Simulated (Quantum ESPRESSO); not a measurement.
Cs3ScCl6, space group Fm-3m (No. 225):

```
Cs3ScCl6
1.0
    0.00000     5.78242     5.78242
    5.78242     0.00000     5.78242
    5.78242     5.78242     0.00000
Cs Sc Cl
3 1 6
Direct
  0.75000   0.75000   0.75000
  0.25000   0.25000   0.25000
  0.50000   0.50000   0.50000
  0.00000   0.00000   0.00000
  0.78350   0.21650   0.21650
  0.21650   0.78350   0.78350
  0.21650   0.78350   0.21650
  0.78350   0.21650   0.78350
  0.21650   0.21650   0.78350
  0.78350   0.78350   0.21650
```
The cell comes from the Materials Project (a computed structure). It is Cs3ScCl6 in Fm-3m; whether this form has been observed was not checked. Stability against distortions was not tested. The run has no spin polarisation.

```json
[
 {"site": "Cs1", "Wyckoff letter": "c", "site symmetry": "-43m"},
 {"site": "Cs2", "Wyckoff letter": "b", "site symmetry": "m-3m"},
 {"site": "Sc", "Wyckoff letter": "a", "site symmetry": "m-3m"},
 {"site": "Cl", "Wyckoff letter": "e", "site symmetry": "4mm"}
]
```

Cores are frozen. Against all-electron runs on small test molecules, this scheme's |Vzz| missed by −3 to −9 % on Cl.

Question: Where does symmetry force the field gradient to vanish or to be axial, and what does PBE PAW (JTH datasets; density from pw.x of a modified build of Quantum ESPRESSO, gradients reconstructed from it by a script) give?

Answer: 
| site | by symmetry | Vzz (a.u.) | η_Q |
|---|---|---|---|
| Cs1 | vanishes (cubic site) | 0 | – |
| Cs2 | vanishes (cubic site) | 0 | – |
| Sc | vanishes (cubic site) | 0 | – |
| Cl | axial, η = 0 (an axis of order 3 or more) | 0.477 | 0.00 |
